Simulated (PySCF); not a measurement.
Gas-phase reaction: Au₂ + Cl₂ = 2 AuCl

Computed with PySCF (xtb for GFN2) and rigid-rotor harmonic-oscillator thermochemistry at 1 bar. † marks an energy on the PBE0/def2-TZVP geometry and frequencies; other levels use their own. MP2 and CCSD(T) freeze the core. All species are closed-shell singlets. Au: scalar-relativistic def2 core potential, no spin-orbit coupling. MP2 isn't extrapolated to the basis-set limit; its ΔH°(298 K) is -73.8 kJ in def2-SVP and -84.1 kJ in def2-TZVPP. CCSD(T) isn't extrapolated to the basis-set limit; its ΔH°(298 K) is -106.6 kJ in def2-SVP and -111.6 kJ in def2-TZVPP. The harmonic model lacks anharmonicity and excited electronic states, which grow with temperature; levels with a mode under 35 cm⁻¹ are left out. Warning, large T1 diagnostic: AuCl (CCSD(T)/def2-TZVPP†).

| level | ΔE electronic, kJ | ΔH°(298 K), kJ | ΔS°(298 K), J/K | ΔG°(1400 K), kJ |
|---|---|---|---|---|
| BLYP/def2-TZVP† | -84 | -84 | 11 | -101 |
| CCSD(T)/def2-TZVPP† | -111 | -112 | 11 | -128 |
| GFN2-xTB | -67 | -68 | 14 | -88 |
| HF/def2-TZVP† | -165 | -165 | 11 | -181 |
| MP2/def2-TZVPP† | -84 | -84 | 11 | -100 |
| PBE0/def2-SVP† | -121 | -121 | 11 | -137 |
ΔH° is lowest at HF/def2-TZVP† and highest at GFN2-xTB. No reference value is set beside these.
